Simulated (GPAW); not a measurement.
GPAW 25.7.0, DFT, PBE, plane waves, PAW datasets of gpaw-data 1.0.1: Te, long cell, atoms displaced (from the phase in space group 166, mp-1178932) (Te9), 9 atoms. Basis and mesh were picked for this test and aren't claimed converged.

```json
{
  "cell": "3.15, 3.15, 28.39 Å; 94, 94, 94°",
  "distance_to_the_nearest_atom": "3.07 to 3.15 Å",
  "task": "scf",
  "mode.name": "pw",
  "mode.ecut": "350 eV",
  "xc": "PBE",
  "k mesh": "6×6×1",
  "kpts.gamma": "true",
  "occupations.name": "fermi-dirac",
  "occupations.width": "0.02 eV",
  "convergence.density (electrons an electron)": "1e-05",
  "maxiter": "150",
  "parallel.kpt": "2",
  "parallel.band": "1",
  "parallel.domain": "1",
  "parallel.sl_auto": "false",
  "parallel.augment_grids": "true",
  "eigensolver.name": "dav (default)",
  "eigensolver.niter": "2 (default)",
  "mixer.method": "separate (default)",
  "convergence.eigenstates (eV² an electron)": "4e-08 (default)",
  "convergence.energy (eV an electron)": "0.0005 (default)",
  "k-points after symmetry": "20",
  "bands": "36",
  "electrons": "54",
  "plane_waves": "4195",
  "coarse_grid": "14*14*125",
  "symmetry_operations": "1"
}
```

Settings of this run: mixer.beta = 0.6, mixer.nmaxold = 8, mixer.weight = 1, mixer.backend = pulay; 2 ranks.

| iteration | energy (eV) | log10 change of eigenstates | log10 change of density |
|---|---|---|---|
| 2 | -27.875461 | -2.04 | -1.48 |
| 3 | -90.693372 | -0.11 | -1.34 |
| 4 | -38.937669 | +0.28 | -0.36 |
| 5 | -32.827865 | -0.19 | -0.68 |
| 6 | -35.056166 | -1.28 | -0.91 |
| 7 | -32.504455 | -1.94 | -0.80 |
| 8 | -33.103844 | -2.62 | -0.87 |
| 9 | -33.207560 | -3.59 | -0.84 |
| 10 | -33.658299 | -4.28 | -0.84 |
| 11 | -35.481714 | -3.32 | -0.83 |
| 12 | -43.799508 | -0.64 | -0.78 |
| 13 | -34.934106 | -1.15 | -0.68 |
| 14 | -37.068189 | -1.33 | -0.84 |
| 15 | -43.400695 | -1.21 | -0.72 |
| … | … | … | … |
| 64 | -86.825549 | -0.52 | -0.71 |
| 65 | -453.323651 | +1.40 | -0.38 |
| 66 | 32.009018 | +1.07 | -0.04 |
| 67 | -26.630330 | +0.68 | -0.59 |
| 68 | -29.344364 | -0.39 | -0.83 |
| 69 | -28.588404 | -1.24 | -1.03 |
| 70 | -55.768542 | +0.05 | -1.18 |
| 71 | -33.366703 | -1.32 | -0.51 |
| … | … | … | … |
| 118 | -27.443812 | -9.27 | -4.37 |
| 119 | -27.443812 | -9.78 | -4.68 |
| 120 | -27.443810 | -9.31 | -4.79 |
| 121 | -27.443811 | -9.18 | -4.54 |
| 122 | -27.443811 | -9.23 | -4.66 |
| 123 | -27.443811 | -9.44 | -4.47 |
| 124 | -27.443811 | -10.39 | -4.95 |
| 125 | -27.443811 | -10.98 | -5.32 |

It converged after 125 SCF iterations.

The cycle is slow. Which setting should be changed?

Several could match; the one computed here: mixer.beta = 0.4 (38 SCF iterations), all else kept. With more settings changed, the fewest of all runs of this system: mixer.beta = 0.1, mixer.nmaxold = 10, mixer.weight = 50 (21). The first change moves the result by: energy under 0.001 meV/atom, forces (largest component) 0.23 meV/Å. Counts are of single runs.
